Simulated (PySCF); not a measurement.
Gas-phase reaction: 2 H2SiNH + 5 Si → 2 Si2N + 3 SiH2

Method: PySCF energies plus ideal-gas RRHO corrections (1 bar). † marks an energy on the PBE0/def2-TZVP geometry and frequencies; other levels use their own. 6-31G* has spherical d functions here. Open shells (unrestricted): Si (multiplicity 3), Si2N (multiplicity 2); the rest are closed-shell singlets. Spin-orbit splitting is ignored; it lowers the true energy and changes the entropy of Si, Si2N. B3LYP is the form with VWN-RPA correlation. H2SiNH: computed as isolated molecules; such fragments, hydroxides, amides, oligomers or adducts are transient or little studied in the gas.

```tsv
level	ΔH°(298 K), kJ
B3LYP/6-31G*	-1014
B3LYP/def2-TZVP†	?
BLYP/def2-TZVP†	?
M06-2X/def2-TZVP†	-1075
PBE/def2-SVP	?
PBE/def2-TZVP†	-1019
PBE0/def2-SVP†	?
r2SCAN/def2-TZVP†	-976
LDA/def2-TZVP†	-1155
```

Question: Some entries are withheld; supply them.

Answer: 
- B3LYP/def2-TZVP†, ΔH°(298 K), kJ: -1023
- BLYP/def2-TZVP†, ΔH°(298 K), kJ: -1047
- PBE/def2-SVP, ΔH°(298 K), kJ: -1025
- PBE0/def2-SVP†, ΔH°(298 K), kJ: -973
